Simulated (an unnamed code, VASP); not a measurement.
# Ga3BAs4: VASP beside the unnamed code

Aim: how closely do two programs agree when they are given the same cell, functional and k mesh? The cell is generated by rule, not measured, and may not be a known phase. The cell is taken from a series of runs on this material, whose earlier steps may have relaxed, scaled, displaced or heated it; both programs get it as it stands.

Method: plane waves, with VASP 6.6.1 beside it; LDA, in the unnamed code.

## 1. The structure

It takes space group P-43m (No. 215, cubic). Conventional cell: a = 5.387 Å, b = 5.387 Å, c = 5.387 Å, α = 90.00°, β = 90.00°, γ = 90.00°. Nearest to B lie 4 As at 2.13 Å. Ga has 4 As at 2.41 Å nearest. As has 1 B at 2.13 Å and 3 Ga at 2.41 Å nearest. Farther neighbours are not listed.

## 2. The unnamed code: relaxation of cell and atoms, LDA, pair 1

The unnamed code runs on its PAW soft_1 files.

The relaxed volume is the usual yardstick between codes: in a stiff, nearly cubic crystal its relative difference is about their pressure difference at one cell divided by the bulk modulus.

input.yaml reads:

```yaml
crystal:
  lattice:
    - [5.3872757659, 0.0, 0.0]
    - [0.0, 5.3872757659, 0.0]
    - [0.0, 0.0, 5.3872757659]
  atoms:
    - { symbol: B, position: [0.0, 0.0, 0.0] }
    - { symbol: Ga, position: [0.5, 0.5, 0.0] }
    - { symbol: Ga, position: [0.5, 0.0, 0.5] }
    - { symbol: Ga, position: [0.0, 0.5, 0.5] }
    - { symbol: As, position: [0.2282797197, 0.2282797197, 0.2282797197] }
    - { symbol: As, position: [0.7717202803, 0.7717202803, 0.2282797197] }
    - { symbol: As, position: [0.7717202803, 0.2282797197, 0.7717202803] }
    - { symbol: As, position: [0.2282797197, 0.7717202803, 0.7717202803] }
kpoints:
  mp_grid: { grid: [6, 6, 6] }
hamiltonian:
  xc: lda
  pseudopotentials: { kind: paw, paw: { folder: soft_1 }, xc_functional: pbe }
scf:
  occupations: { method: fixed }
output:
  forces: true
  stress: true
  eigenvalues: true
relax:
  adjacent_minimum: "off"
  f_tol: 0.001
  max_steps: 60
  cell: { stress_tol: 0.01 }
```

Launch:

```bash
dft run input.yaml --threads 4 --pin off --max-ram 16384MiB --backend cpu --events-out ev --progress --plain --runs-dir out
```

Numbers of over 12 decimals in the logs are rounded to 6 here.

Log:

```text
Engine: dft, aarch64-unknown-linux-gnu
Pseudopotentials: kind: paw
Pseudopotential: B, paw, valence charge 3, recommended cutoff 420 eV (normal), soft_1/B.paw
Pseudopotential: Ga, paw, valence charge 13, recommended cutoff 420 eV (normal), soft_1/Ga.paw
Pseudopotential: As, paw, valence charge 15, recommended cutoff 420 eV (normal), soft_1/As.paw
Functional definition: SPW92
  exchange = slater_x
  correlation = pw_c
Crystal: 8 atoms, lattice volume = 156.354 Å³
Basis set: ecut = 420 eV, 3071 PW (Γ)
Bands: 62, of which v1, the nominal top of the filled ones, is band 51 counted from 1 (50 counted from 0)
Symmetry: 24 space group operations
Space group: P-43m (ITA 215), of the structure as read, at distance tolerance 5.4e-5 Å
k-points: 20 of 216 (time reversal used)
Non-local potential: B, projectors of the file, l = 0: 2, l = 1: 2, l = 2: 1
Non-local potential: Ga, projectors of the file, l = 0: 2, l = 1: 2, l = 2: 3, l = 3: 1
Non-local potential: As, projectors of the file, l = 0: 2, l = 1: 2, l = 2: 3, l = 3: 1
PAW form: soft (Blöchl's): semilocal exchange-correlation on the pseudo side does not see the compensation charge
PAW frozen core: B, regenerated for the run's functional, and the local potential with it (the file was generated under x = pbe(κ = 0.804, μ = 0.219515), c = pbe(β = 0.066725))
PAW frozen core: Ga, regenerated for the run's functional, and the local potential with it (the file was generated under x = pbe(κ = 0.804, μ = 0.219515), c = pbe(β = 0.066725))
PAW frozen core: As, regenerated for the run's functional, and the local potential with it (the file was generated under x = pbe(κ = 0.804, μ = 0.219515), c = pbe(β = 0.066725))
PAW one-centre angular grid: B, 110 points (default); XC on 64 Gauss nodes
PAW one-centre angular grid: Ga, 590 points (default); XC on 64 Gauss nodes
PAW one-centre angular grid: As, 590 points (default); XC on 64 Gauss nodes
Initial density: superposition of atomic densities (chi_scale 0.1, normalization cell, long waves kept (reshape's long-wave potential 0.03 eV rms))
Initial wavefunctions: pseudopotential atomic-orbital guess
Functional: x = slater, c = lda
SCF iter   1: F=—  HF=-30367.430676 eV  |F-HF|=—  |Δ(HF+E_count)|=         —  Δρ=4.61e-2  dr2=2.63e0  ethr=3.10e-3  ⟨swp⟩=5.0  Hψ=4099  notcnv=0  defer=164
preconditioner: auto → Resta (q_TF=auto, 2.541 Å⁻¹)  ε∞=3.6  [insulator: Δε(μ)=0.648 eV  Ē_g=14.428 eV  n_scr=32 (ndim 8)  ℏωp=23.4 eV  f_vac=0.000  ε∞_Penn≈3.6]
SCF iter   2: F=—  HF=-30366.860353 eV  |F-HF|=—  |Δ(HF+E_count)|=   5.70e-1  Δρ=2.46e-2  dr2=8.12e-1  ethr=2.58e-3  ⟨swp⟩=2.0  Hψ=1504  notcnv=0  defer=156
SCF iter   3: F=—  HF=-30366.596644 eV  |F-HF|=—  |Δ(HF+E_count)|=   2.64e-1  Δρ=4.69e-3  dr2=4.09e-2  ethr=7.96e-4  ⟨swp⟩=2.8  Hψ=1633  notcnv=0  defer=167
SCF iter   4: F=—  HF=-30366.573507 eV  |F-HF|=—  |Δ(HF+E_count)|=   2.31e-2  Δρ=2.27e-3  dr2=6.67e-3  ethr=4.01e-5  ⟨swp⟩=2.9  Hψ=2201  notcnv=0  defer=177
SCF iter   5: F=—  HF=-30366.573697 eV  |F-HF|=—  |Δ(HF+E_count)|=   1.89e-4  Δρ=7.36e-4  dr2=1.28e-3  ethr=6.54e-6  ⟨swp⟩=2.5  Hψ=1813  notcnv=0  defer=176
SCF iter   6: F=—  HF=-30366.573677 eV  |F-HF|=—  |Δ(HF+E_count)|=   1.94e-5  Δρ=2.38e-4  dr2=7.30e-5  ethr=1.26e-6  ⟨swp⟩=2.0  Hψ=1801  notcnv=0  defer=175
SCF iter   7: F=—  HF=-30366.573699 eV  |F-HF|=—  |Δ(HF+E_count)|=   2.13e-5  Δρ=6.29e-5  dr2=5.16e-6  ethr=7.16e-8  ⟨swp⟩=2.0  Hψ=2103  notcnv=0  defer=105
SCF iter   8: F=—  HF=-30366.573697 eV  |F-HF|=—  |Δ(HF+E_count)|=   1.52e-6  Δρ=3.00e-5  dr2=9.78e-7  ethr=5.06e-9  ⟨swp⟩=2.0  Hψ=2156  notcnv=0  defer=105
SCF iter   9: F=-30366.573698 eV  HF=-30366.573698 eV  |F-HF|=1.36e-8  |Δ(HF+E_count)|=   1.06e-6  Δρ=5.51e-6  dr2=6.18e-8  ethr=9.80e-11  ⟨swp⟩=9.7  Hψ=7063  notcnv=0
SCF 1 converged in 9 iterations: F = -30366.573698 eV  dr2 = 6.18e-8
  greatest PAW one-centre occupation: 0.999 electrons in one spin orbital (limit 2), on the As atom at site 7 (counted from 0), in its partial waves of l = 2
relax step   1: F+E_penalty+E_count = -30366.57369837 eV  Δ(F+E_penalty+E_count) = +0.000e0 eV  max|allowed force component| = 2.066e-3 eV/Å  Δτ_max = 0.0000 Å  P = -0.020 GPa  Ω = 156.354 Å³  (9 SCF iters, dr2 threshold 1.00e-7 eV, accepted)
[...]
relax step   2: F+E_penalty+E_count = -30366.57370963 eV  Δ(F+E_penalty+E_count) = -1.126e-5 eV  max|allowed force component| = 4.919e-4 eV/Å  Δτ_max = 0.0002 Å  P = -0.004 GPa  Ω = 156.323 Å³  energy of the carried Pulay correction = +7.189e-6 eV  (4 SCF iters, dr2 threshold 1.04e-9 eV, accepted)
[...]
relax step   3: F+E_penalty+E_count = -30366.57370963 eV  Δ(F+E_penalty+E_count) = -1.164e-10 eV  max|allowed force component| = 4.937e-4 eV/Å  Δτ_max = 0.0000 Å  P = -0.004 GPa  Ω = 156.323 Å³  stress off target by 3.72e-3 GPa  SCF on the basis re-selected at this cell (its energy is not comparable with the rows above)  (7 SCF iters)
basis re-selected at this cell: Δ(F+E_penalty+E_count) = -1.164e-10 eV, ΔP = -0.000 GPa vs the last step (what re-selecting the basis moved, of the pressure what is left beyond the Pulay correction that the steps carried, after the strain that the cell walked since its last selection, with what the two solves' SCF thresholds leave and, on support functions, any second-order correction that the steps lacked; it is no  [...]
SCF converged after 7 iterations
Free energy (F): -30366.573710 eV
Harris-Foulkes:  -30366.573710 eV  (|F-HF|=7.28e-12)
Internal energy: -30366.573710 eV  (E = F + TS)
E sigma→0 (E₀):  -30366.573710 eV
Fermi energy:    8.724940 eV
--- Per-component energies (eV) ---
  E_band       = -1163.886130
  E_kinetic    = 780.241627
  E_local      = -12697.490363  (includes V_loc(G=0)·N_el)
  E_nonlocal   = -1823.069993
  E_hartree    = 7394.243353
  E_xc         = -504.766149
  E_vxc        = -506.426920  (∫ρ·V_xc dr)
  E_paw        = -13547.445865  (= ΣΔE_a)
  E_vpaw       = -1705.626658  (= ΣTr[D̂ρ^β])
  E_aug_tail   = -0.000566  (compensation charges beyond the density's cutoff)
  E_ewald      = -9981.817948
  E_core_change = 13.532195  (= ΣΔE_core)
  E_smearing   = -0.000000  (= −TS)
  E_closure    = 0.000000  (closes the sum)
  Σ components = -30366.573710   (vs F -30366.573710, Δ=0.00e0)
--- Forces (eV/Å), atoms counted from 1 ---
  atom   1  B     -0.00000000     0.00000000     0.00000000
  atom   2  Ga    -0.00000000     0.00000000     0.00000000
  atom   3  Ga    -0.00000000     0.00000000     0.00000000
  atom   4  Ga    -0.00000000     0.00000000     0.00000000
  atom   5  As    -0.00049372    -0.00049372    -0.00049372
  atom   6  As     0.00049372     0.00049372    -0.00049372
  atom   7  As     0.00049372    -0.00049372     0.00049372
  atom   8  As    -0.00049372     0.00049372     0.00049372
  max |Σ_I F_I| component: 3.14e-17 eV/Å
--- Stress (GPa, compression-positive) ---
       -0.003718       0.000000      -0.000000
        0.000000      -0.003718      -0.000000
       -0.000000      -0.000000      -0.003718
  P = ⅓ Tr σ = -0.0037 GPa (-0.037 kbar)
--- Band table (eV; the first three rows and the last of 20) ---
  k-point 0: bands = [... 47 lower, 5.8993, 8.7249, 8.7249, 8.7249, 9.6812, 9.8334, 9.8334, 9.9705, ... 7 higher]
  k-point 1: bands = [... 47 lower, 5.9034, 7.6414, 8.4398, 8.4398, 9.8681, 10.1171, 10.4139, 10.4139, ... 7 higher]
  k-point 2: bands = [... 47 lower, 6.1379, 6.1601, 7.7448, 7.7448, 9.9627, 10.5921, 11.5343, 11.7353, ... 7 higher]
  k-point 19: bands = [... 47 lower, 7.6824, 7.6824, 7.9507, 7.9507, 9.3595, 9.8993, 9.8993, 9.8993, ... 7 higher]
--- Relaxed structure (2 steps of the walk, 2 accepted, 1 SCFs on fresh bases) ---
  F+E_penalty+E_count = -30366.57370963 eV   max|allowed force component| = 4.937e-4 eV/Å   (the final SCF, on the basis selected at the relaxed cell)
  cell:  # Å, volume = 156.3227 Å³
    - [5.386922, 0.0, 0]
    - [0.0, 5.386922, 0]
    - [0, 0, 5.386922]
  atoms:
    - { symbol: B, position: [0, 0, 0] }
    - { symbol: Ga, position: [0.5, 0.5, 0] }
    - { symbol: Ga, position: [0.5, 0, 0.5] }
    - { symbol: Ga, position: [0, 0.5, 0.5] }
    - { symbol: As, position: [0.228259, 0.228259, 0.228259] }
    - { symbol: As, position: [0.771741, 0.771741, 0.228259] }
    - { symbol: As, position: [0.771741, 0.228259, 0.771741] }
    - { symbol: As, position: [0.228259, 0.771741, 0.771741] }
```

Elapsed: 19 s, on 4 threads of Arm Neoverse V1, shared host; peak memory 0.55 GiB.

The column dr2 measures how far the density is from self-consistency, as an energy; F and HF (Harris–Foulkes) agree once it is small.

(Part 1 of 2 ends here.)

[Lines on the potential files, build, host, timing and source positions are cut from VASP's logs without a mark.]

[Logs are printed without paths, hosts, clocks, repeated set-up lines and the standing remarks that a program may print on its own settings, such as how far it seeks lower states.]

[Hosts, paths, dates, database ids (printed as entryN), source tags and the programs' standing remarks are cut or masked in the printed files.]

[VASP runs that did not converge can be left out without a line of their own.]
